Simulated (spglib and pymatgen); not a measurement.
SmMoClO4: one structure

An unreduced description of a crystal follows.

```yaml
crystal:
  lattice:
    - [3.20807, -3.73809, 6.70699]
    - [-5.23464, -3.73809, 0.00000]
    - [0.00000, -7.47618, 0.00000]
  atoms:
    - { symbol: Cl, position: [0.58325, 0.28628, 0.77692] }
    - { symbol: Cl, position: [0.11317, 0.77196, 0.26912] }
    - { symbol: Mo, position: [0.61653, 0.02256, 0.39214] }
    - { symbol: Mo, position: [0.07989, 0.03568, 0.65390] }
    - { symbol: O, position: [0.14159, 0.74296, 0.76941] }
    - { symbol: O, position: [0.19702, 0.27165, 0.66437] }
    - { symbol: O, position: [0.81754, 0.91199, 0.84692] }
    - { symbol: O, position: [0.55483, 0.31528, 0.27663] }
    - { symbol: O, position: [0.87888, 0.14625, 0.19912] }
    - { symbol: O, position: [0.49940, 0.78659, 0.75571] }
    - { symbol: O, position: [0.49940, 0.78659, 0.38167] }
    - { symbol: O, position: [0.19702, 0.27165, 0.29033] }
    - { symbol: Sm, position: [0.23501, 0.35938, 0.91449] }
    - { symbol: Sm, position: [0.46141, 0.69886, 0.13155] }
```

Problem. Reduce this cell to its standard setting and name the space group.

Solution. Monoclinic, point group 2/m, Pearson symbol mS28; the primitive cell holds 14 atoms. Sites, in one of the equivalent choices of origin:

Space group C2/m (No. 12); a = 10.4693 Å, b = 7.4762 Å, c = 7.0065 Å, α = γ = 90.00°, β = 106.81°

| atom | site | symmetry | x | y | z |
|---|---|---|---|---|---|
| Sm | 4i | m | 0.2217 | 0.0000 | 0.1132 |
| Mo | 4i | m | 0.1374 | 0.5000 | 0.2683 |
| Cl | 4i | m | 0.0111 | 0.0000 | 0.7650 |
| O | 8j | 1 | 0.1969 | 0.3130 | 0.1512 |
| O | 4i | m | 0.2932 | 0.0000 | 0.4693 |
| O | 4i | m | 0.4602 | 0.0000 | 0.2066 |

The structure is the DFT-relaxed one (GGA, GGA+U or r2SCAN) of Materials Project entry mp-558997. (spglib and pymatgen; tolerance 0.01 Å.)
